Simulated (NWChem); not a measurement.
|  | SMILES | formula | geometry optimised at |
|---|---|---|---|
| A | F[Si]Cl | SiClF, singlet | PBE-D3(BJ)/def2-SVP |
| B | C=C(F)[SiH3] | C2H5FSi | PBE-D3(BJ)/def2-SVP |
| C | F/C=C\C(F)F | C3H3F3 | B3LYP/6-31G* (spherical d) |
| D | [CH3][AlH2] | CH5Al | PBE0/def2-SVP |

**Question.** Rank by dipole moment, lowest first, as NWChem gives it at B3LYP/6-31G*. Flexible species stand in one conformer each, which need not be the lowest.

**Answer.** D (0.77 D), B (1.21 D), A (1.47 D), C (2.12 D)
